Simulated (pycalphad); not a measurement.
Source of the numbers: pycalphad with the COST 507 light-alloy database (1999); pressure 1 atm. The database dates from 1999; later assessments differ in places, in temperatures and in the compounds included. Amounts are mole fractions of atoms.

Give the equilibrium state of Al-0.54Mn-2.19Fe (at.%) at 650 K.

fcc, fraction 0.848, with <0.01 Mn, <0.01 Fe at.%; AL6MN, fraction 0.091, with 5.0 Mn, 9.3 Fe at.%; AL13FE4, fraction 0.060, with 1.4 Mn, 22.2 Fe at.%.

Give the equilibrium state of Al-0.54Mn-2.19Fe (at.%) at 930 K.


```
T = 930.00 K, P = 101325 Pa, N = 1 mol of atoms
G = -40393 J/mol, H = 24926 J/mol, S = 70.24 J/(mol K)  (SER reference)
chemical potentials (J/mol): Al -37689, Mn -126494, Fe -139270
phase             fraction      x(Al)      x(Mn)      x(Fe)
LIQUID              0.9194     0.9895     0.0028     0.0076
AL13FE4             0.0652     0.7628     0.0268     0.2104
AL6MN               0.0154     0.8571     0.0671     0.0758
```

Database names, with the compositions (at.%) that they take in these runs: AL13FE4: Al 76 Fe 21-23 Mn 1-3; AL6MN: Al 86 Fe 8-10 Mn 4-7.
